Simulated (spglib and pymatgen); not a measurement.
Space group Cmcm (No. 63); a = 3.935 Å, b = 10.841 Å, c = 4.525 Å, α = β = γ = 90.00°

```tsv
atom	site	symmetry	x	y	z
Nd	4c	m2m	0.0000	0.1377	0.2500
Pt	4c	m2m	0.0000	0.4128	0.2500
```

All Pt atoms are moved by 0.15 Å along [111], the rest is kept.

Question: What space group results, and how do the sites split?

Answer: Triclinic, point group 1 (order 1, from 8), Pearson symbol aP4. Sites in one of the equivalent settings:

Space group P1 (No. 1); a = 3.9347 Å, b = 4.5254 Å, c = 5.7665 Å, α = γ = 90.00°, β = 109.95°

```csv
atom,site,symmetry,x,y,z
Nd,1a,1,0.1377,0.2500,0.2755
Nd,1a,1,0.8623,0.7500,0.7245
Pt,1a,1,0.5872,0.7621,0.1987
Pt,1a,1,0.4128,0.2621,0.8498
```

Coordinates from mp-570934 of the Materials Project (computed, not measured). (spglib and pymatgen; tolerance 0.01 Å.)
